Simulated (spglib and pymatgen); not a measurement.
GdCrB$_{4}$ in Pbam

Space group Pbam (No. 55); a = 5.962 Å, b = 11.528 Å, c = 3.460 Å, α = β = γ = 90.00°

```tsv
atom	site	symmetry	x	y	z
Gd	4g	..m	0.1248	0.1510	0.0000
Cr	4g	..m	0.1235	0.4192	0.0000
B	4h	..m	0.2801	0.3167	0.5000
B	4h	..m	0.3608	0.4676	0.5000
B	4h	..m	0.3868	0.0466	0.5000
B	4h	..m	0.4756	0.1903	0.5000
```

Task: Expand the sites to the full conventional cell.

Result: 24 atoms, in fractional coordinates:

```tsv
atom	x	y	z
Gd	0.1248	0.1510	0.0000
Gd	0.3752	0.6510	0.0000
Gd	0.6248	0.3490	0.0000
Gd	0.8752	0.8490	0.0000
Cr	0.1235	0.4192	0.0000
Cr	0.3765	0.9192	0.0000
Cr	0.6235	0.0808	0.0000
Cr	0.8765	0.5808	0.0000
B	0.2199	0.8167	0.5000
B	0.2801	0.3167	0.5000
B	0.7199	0.6833	0.5000
B	0.7801	0.1833	0.5000
B	0.1392	0.9676	0.5000
B	0.3608	0.4676	0.5000
B	0.6392	0.5324	0.5000
B	0.8608	0.0324	0.5000
B	0.1132	0.5466	0.5000
B	0.3868	0.0466	0.5000
B	0.6132	0.9534	0.5000
B	0.8868	0.4534	0.5000
B	0.0244	0.6903	0.5000
B	0.4756	0.1903	0.5000
B	0.5244	0.8097	0.5000
B	0.9756	0.3097	0.5000
```

The structure is the DFT-relaxed one (GGA, GGA+U or r2SCAN) of Materials Project entry mp-1190957. (spglib and pymatgen; tolerance 0.01 Å.)
